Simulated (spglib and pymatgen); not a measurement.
Sc3As2: one structure

```cif
data_As8Sc12
_chemical_formula_sum 'Sc12 As8'
_space_group_name_H-M_alt 'Pnma'
_space_group_IT_number 62
_space_group_name_Hall '-P 2ac 2n'
_cell_length_a 10.43636
_cell_length_b 3.83120
_cell_length_c 10.33871
_cell_angle_alpha 90.000
_cell_angle_beta 90.000
_cell_angle_gamma 90.000
loop_
_space_group_symop_operation_xyz
  'x, y, z'
  '-x, -y, -z'
  '-x+1/2, -y, z+1/2'
  'x+1/2, y, -z+1/2'
  'x+1/2, -y+1/2, -z+1/2'
  '-x+1/2, y+1/2, z+1/2'
  '-x, y+1/2, -z'
  'x, -y+1/2, z'
loop_
_atom_site_label
_atom_site_type_symbol
_atom_site_symmetry_multiplicity
_atom_site_Wyckoff_symbol
_atom_site_fract_x
_atom_site_fract_y
_atom_site_fract_z
_atom_site_occupancy
Sc1 Sc 4 c 0.04797 0.25000 0.36711 1
Sc2 Sc 4 c 0.37179 0.25000 0.43647 1
Sc3 Sc 4 c 0.22413 0.25000 0.70286 1
As1 As 4 c 0.31318 0.25000 0.00473 1
As2 As 4 c 0.01407 0.75000 0.17823 1
```

Question: Which lines does a powder of this crystal give with Fe Kα radiation (λ = 1.93735 Å)?

Answer: Simulated powder pattern, Fe Kα, λ = 1.93735 Å (kinematic, ideal powder, no thermal factors, no anomalous dispersion; the 30 strongest lines at most, above 1 %, up to 2θ = 90°):

```json
[
 {"2θ (°)": "30.59", "I/Imax (%)": "60", "hkl": "(202)"},
 {"2θ (°)": "31.29", "I/Imax (%)": "40", "hkl": "(011)"},
 {"2θ (°)": "34.17", "I/Imax (%)": "33", "hkl": "(301)"},
 {"2θ (°)": "34.44", "I/Imax (%)": "25", "hkl": "(103)"},
 {"2θ (°)": "36.56", "I/Imax (%)": "41", "hkl": "(210)"},
 {"2θ (°)": "38.31", "I/Imax (%)": "83", "hkl": "(112)"},
 {"2θ (°)": "39.22", "I/Imax (%)": "26", "hkl": "(302)"},
 {"2θ (°)": "42.86", "I/Imax (%)": "84", "hkl": "(212)"},
 {"2θ (°)": "43.59", "I/Imax (%)": "14", "hkl": "(400)"},
 {"2θ (°)": "44.43", "I/Imax (%)": "64", "hkl": "(013)"},
 {"2θ (°)": "45.03", "I/Imax (%)": "31", "hkl": "(401)"},
 {"2θ (°)": "45.42", "I/Imax (%)": "20", "hkl": "(104)"},
 {"2θ (°)": "45.61", "I/Imax (%)": "49", "hkl": "(311)"},
 {"2θ (°)": "45.82", "I/Imax (%)": "100", "hkl": "(113)"},
 {"2θ (°)": "49.15", "I/Imax (%)": "39", "hkl": "(402)"},
 {"2θ (°)": "49.45", "I/Imax (%)": "50", "hkl": "(204)"},
 {"2θ (°)": "49.70", "I/Imax (%)": "88", "hkl": "(312)"},
 {"2θ (°)": "53.38", "I/Imax (%)": "12", "hkl": "(410)"},
 {"2θ (°)": "54.63", "I/Imax (%)": "53", "hkl": "(411)"},
 {"2θ (°)": "54.97", "I/Imax (%)": "52", "hkl": "(114)"},
 {"2θ (°)": "56.52", "I/Imax (%)": "13", "hkl": "(501)"},
 {"2θ (°)": "58.25", "I/Imax (%)": "53", "hkl": "(412)"},
 {"2θ (°)": "58.51", "I/Imax (%)": "19", "hkl": "(214)"},
 {"2θ (°)": "60.75", "I/Imax (%)": "73", "hkl": "(020)"},
 {"2θ (°)": "64.14", "I/Imax (%)": "16", "hkl": "(314)"},
 {"2θ (°)": "65.72", "I/Imax (%)": "22", "hkl": "(503)"},
 {"2θ (°)": "66.05", "I/Imax (%)": "44", "hkl": "(305)"},
 {"2θ (°)": "69.55", "I/Imax (%)": "13", "hkl": "(222)"},
 {"2θ (°)": "81.80", "I/Imax (%)": "18", "hkl": "(422)"},
 {"2θ (°)": "82.02", "I/Imax (%)": "23", "hkl": "(224)"}
]
```

The structure is the DFT-relaxed one (GGA, GGA+U or r2SCAN) of Materials Project entry mp-22575. Analysis: spglib and pymatgen, 0.01 Å.
